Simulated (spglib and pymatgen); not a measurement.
```yaml
crystal:
  lattice:
    - [7.22343, 0.00000, 0.00000]
    - [-3.61172, 6.25567, 0.00000]
    - [0.00000, 0.00000, 5.77579]
  atoms:
    - { symbol: Sm, position: [0.66667, 0.33333, 0.25000] }
    - { symbol: Sm, position: [0.33333, 0.66667, 0.75000] }
    - { symbol: Ho, position: [0.33042, 0.16521, 0.75000] }
    - { symbol: Ho, position: [0.66958, 0.83479, 0.25000] }
    - { symbol: Ho, position: [0.16521, 0.33042, 0.25000] }
    - { symbol: Ho, position: [0.83479, 0.66958, 0.75000] }
    - { symbol: Ho, position: [0.83479, 0.16521, 0.75000] }
    - { symbol: Ho, position: [0.16521, 0.83479, 0.25000] }
```

Task: Write the same structure as an XYZ file.

Result: 
```xyz
8
Lattice="7.2234 0.0000 0.0000 -3.6117 6.2557 0.0000 0.0000 0.0000 5.7758" Properties=species:S:1:pos:R:3 pbc="T T T"
Sm     3.6117     2.0852     1.4439
Sm     0.0000     4.1704     4.3318
Ho     1.7901     1.0335     4.3318
Ho     1.8216     5.2222     1.4439
Ho     0.0000     2.0670     1.4439
Ho     3.6117     4.1887     4.3318
Ho     5.4334     1.0335     4.3318
Ho    -1.8216     5.2222     1.4439
```

Structure: Materials Project mp-1187022, relaxed with DFT. Worked out with spglib and pymatgen to 0.01 Å.
